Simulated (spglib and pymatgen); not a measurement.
```cif
data_Cl14K6Zn4
_chemical_formula_sum 'K6 Zn4 Cl14'
_space_group_name_H-M_alt 'P-1'
_space_group_IT_number 2
_space_group_name_Hall '-P 1'
_cell_length_a 7.06304
_cell_length_b 10.93872
_cell_length_c 11.04393
_cell_angle_alpha 118.521
_cell_angle_beta 107.531
_cell_angle_gamma 90.607
loop_
_space_group_symop_operation_xyz
  'x, y, z'
  '-x, -y, -z'
loop_
_atom_site_label
_atom_site_type_symbol
_atom_site_symmetry_multiplicity
_atom_site_Wyckoff_symbol
_atom_site_fract_x
_atom_site_fract_y
_atom_site_fract_z
_atom_site_occupancy
K1 K 2 i 0.61180 0.09190 0.21690 1
K2 K 2 i 0.09240 0.81230 0.22130 1
K3 K 2 i 0.13110 0.41050 0.28590 1
Zn1 Zn 2 i 0.50430 0.33730 0.00650 1
Zn2 Zn 2 i 0.35870 0.27120 0.56480 1
Cl1 Cl 2 i 0.33130 0.17010 0.70110 1
Cl2 Cl 2 i 0.30710 0.49990 0.65660 1
Cl3 Cl 2 i 0.27760 0.19690 0.02870 1
Cl4 Cl 2 i 0.27400 0.50350 0.01080 1
Cl5 Cl 2 i 0.74760 0.19450 0.01660 1
Cl6 Cl 2 i 0.67870 0.26920 0.55060 1
Cl7 Cl 2 i 0.13510 0.14030 0.32770 1
```

Treat the ions as point charges K +1, Zn +2, Cl -1: what are the Madelung potentials and the lattice sum per formula unit?

Ewald energy -77.60 eV per K3Zn2Cl7 (-7487 kJ/mol). Potentials: K (2i at 0.612, 0.092, 0.217) -8.61 V, K (2i at 0.092, 0.812, 0.221) -8.00 V, K (2i at 0.131, 0.410, 0.286) -7.84 V, Zn (2i at 0.504, 0.337, 0.006) -16.36 V, Zn (2i at 0.359, 0.271, 0.565) -16.34 V, Cl (2i at 0.331, 0.170, 0.701) 10.44 V, Cl (2i at 0.307, 0.500, 0.657) 10.05 V, Cl (2i at 0.278, 0.197, 0.029) 7.93 V, Cl (2i at 0.274, 0.504, 0.011) 10.72 V, Cl (2i at 0.748, 0.195, 0.017) 7.95 V, Cl (2i at 0.679, 0.269, 0.551) 9.83 V, Cl (2i at 0.135, 0.140, 0.328) 8.42 V (zero of potential: the cell average). This is the point-charge term alone, without repulsion, polarisation or covalency.

Coordinates from mp-1190451 of the Materials Project (computed, not measured). Worked out with spglib and pymatgen to 0.01 Å.
